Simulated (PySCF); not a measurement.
Zero-point energy (kcal/mol) of eight boron compounds: PBE-D3(BJ) beside PBE0-D3(BJ), computed with PySCF for isolated molecules in the bases named; differences from unrounded values. The eight are the first of their class met in an unordered collection, after screening for sound electronic states; none was chosen by its value. Each level has its own optimised geometry.

```tsv
molecule	basis	PBE0-D3(BJ)	PBE-D3(BJ)	difference
C2H3BF2O, SMILES OB(F)/C=C/F	def2-SVP	36.39	35.06	-1.33
C4H6BF, SMILES C#CB(F)CC	def2-SVP	57.33	55.48	-1.86
C₂H₄BFO₂, SMILES FB1COCO1	def2-SVP	45.58	43.76	-1.83
C₂H₃BO₃, SMILES O=C1COB1O	def2-SVP	37.81	36.22	-1.59
C2H7BN2O, SMILES C/C=N/B(O)N	def2-SVP	66.15	63.82	-2.32
C3H3BF2O, SMILES FB(F)C1=CCO1	def2-SVP	39.97	38.38	-1.59
C2H4BFO2, SMILES O[C@@H]1COB1F	def2-SVP	44.86	43.10	-1.76
C4H5BF2, SMILES C=C1C[C@@H](F)B1F	def2-SVP	54.05	52.05	-2.00
```

PBE-D3(BJ) lies below PBE0-D3(BJ) in 8 and above it in 0 of the eight; the mean signed difference is -1.79 and the largest -2.32 kcal/mol.
